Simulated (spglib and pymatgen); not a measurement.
The cell below is in an arbitrary setting: basis, origin, orientation and order of atoms are not standard.

```yaml
crystal:
  lattice:
    - [3.03108, 3.04536, -5.90626]
    - [-6.06215, 0.00000, 11.81252]
    - [0.00000, 0.00000, 11.81252]
  atoms:
    - { symbol: Ag, position: [0.83408, 0.46615, 0.38887] }
    - { symbol: Ag, position: [0.83408, 0.96615, 0.12243] }
    - { symbol: In, position: [0.83408, 0.96615, 0.62535] }
    - { symbol: In, position: [0.83408, 0.46615, 0.88595] }
    - { symbol: S, position: [0.30856, 0.45339, 0.25565] }
    - { symbol: S, position: [0.35960, 0.47891, 0.75565] }
    - { symbol: Se, position: [0.33408, 0.96269, 0.50911] }
    - { symbol: Se, position: [0.33408, 0.96961, 0.00219] }
```

Task: Determine the space group and list the independent atoms.

Result: Orthorhombic, point group 222, Pearson symbol oI16; the primitive cell holds 8 atoms. Sites, in one of the equivalent choices of origin:

Space group I2₁2₁2₁ (No. 24); a = 6.062 Å, b = 6.091 Å, c = 11.813 Å, α = β = γ = 90.00°

| atom | site | symmetry | x | y | z |
|---|---|---|---|---|---|
| In | 4c | ..2 | 0.0000 | 0.2500 | 0.1197 |
| Ag | 4c | ..2 | 0.0000 | 0.2500 | 0.6168 |
| Se | 4a | 2.. | 0.2465 | 0.5000 | 0.2500 |
| S | 4b | .2. | 0.2500 | 0.0128 | 0.0000 |

The structure is the DFT-relaxed one (GGA, GGA+U or r2SCAN) of Materials Project entry mp-1223900. By spglib and pymatgen, symprec 0.01 Å.
